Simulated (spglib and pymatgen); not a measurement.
**Pr₂WO₆: a form to analyse**

Space group C2/c (No. 15); a = 16.763 Å, b = 11.504 Å, c = 5.588 Å, α = 90.00°, β = 107.48°, γ = 90.00°

```json
[
 {"atom": "Pr", "site": "4e", "symmetry": "2", "x": "0.0000", "y": "0.3700", "z": "0.2500"},
 {"atom": "Pr", "site": "4e", "symmetry": "2", "x": "0.0000", "y": "0.1098", "z": "0.7500"},
 {"atom": "Pr", "site": "8f", "symmetry": "1", "x": "0.1752", "y": "0.1153", "z": "0.3865"},
 {"atom": "W", "site": "8f", "symmetry": "1", "x": "0.3477", "y": "0.1481", "z": "0.0635"},
 {"atom": "O", "site": "8f", "symmetry": "1", "x": "0.0790", "y": "0.2410", "z": "0.0794"},
 {"atom": "O", "site": "8f", "symmetry": "1", "x": "0.1049", "y": "0.7197", "z": "0.1318"},
 {"atom": "O", "site": "8f", "symmetry": "1", "x": "0.2706", "y": "0.0540", "z": "0.1394"},
 {"atom": "O", "site": "8f", "symmetry": "1", "x": "0.2310", "y": "0.2964", "z": "0.2236"},
 {"atom": "O", "site": "8f", "symmetry": "1", "x": "0.4192", "y": "0.0371", "z": "0.0212"},
 {"atom": "O", "site": "8f", "symmetry": "1", "x": "0.0928", "y": "0.0143", "z": "0.5782"}
]
```

**Question.** With the formal charges Pr +3, W +6, O -2, give the electrostatic site potentials and the Ewald energy per formula unit.

**Answer.** Ewald energy -414.70 eV per Pr2WO6 (-40013 kJ/mol). Potentials: Pr (4e at 0.000, 0.370, 0.250) -29.81 V, Pr (4e at 0.000, 0.110, 0.750) -32.60 V, Pr (8f) -31.34 V, W (8f) -58.84 V, O (8f at 0.079, 0.241, 0.079) 23.44 V, O (8f at 0.105, 0.720, 0.132) 25.19 V, O (8f at 0.271, 0.054, 0.139) 25.55 V, O (8f at 0.231, 0.296, 0.224) 26.44 V, O (8f at 0.419, 0.037, 0.021) 26.69 V, O (8f at 0.093, 0.014, 0.578) 17.05 V (zero of potential: the cell average). This is the point-charge term alone, without repulsion, polarisation or covalency.

Structure: Materials Project mp-1209470, relaxed with DFT. (spglib and pymatgen; tolerance 0.01 Å.)
